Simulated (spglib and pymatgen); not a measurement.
Simulated powder pattern, Cu Kα1, λ = 1.54056 Å (kinematic, ideal powder, no thermal factors, no anomalous dispersion; the 14 strongest lines at most, above 1 %, up to 2θ = 90°):

| 2θ (°) | I/Imax (%) |
|---|---|
| 8.71 | 83 |
| 17.47 | 21 |
| 26.36 | 45 |
| 29.66 | 65 |
| 31.21 | 34 |
| 32.07 | 23 |
| 32.39 | 100 |
| 35.37 | 20 |
| 38.36 | 15 |
| 43.76 | 41 |
| 45.20 | 36 |
| 45.72 | 13 |
| 47.18 | 19 |
| 56.73 | 21 |

Problem. Pick the candidate that matches the pattern.
A) TbCBr, C2/m (No. 12), a = 7.0202 Å, b = 3.7998 Å, c = 10.3232 Å, α = γ = 90.00°, β = 99.36°
B) GdCBr, C2/m (No. 12), a = 7.0667 Å, b = 3.8493 Å, c = 10.1767 Å, α = γ = 90.00°, β = 94.66°
C) GdFeC2, Amm2 (No. 38), a = 3.6957 Å, b = 4.5525 Å, c = 5.9853 Å, α = β = γ = 90.00°
D) Gd3TlC, Pm-3m (No. 221), a = b = c = 4.9684 Å, α = β = γ = 90.00°

Solution. B, GdCBr, C2/m (No. 12), a = 7.0667 Å, b = 3.8493 Å, c = 10.1767 Å, α = γ = 90.00°, β = 94.66°

Other candidates: Gd3TlC, DFT-relaxed, Materials Project mp-1207135; TbCBr, DFT-relaxed, Materials Project mp-1025023; GdFeC2, DFT-relaxed, Materials Project mp-1018176.

The structure is the DFT-relaxed one (GGA, GGA+U or r2SCAN) of Materials Project entry mp-567572. By spglib and pymatgen, symprec 0.01 Å.
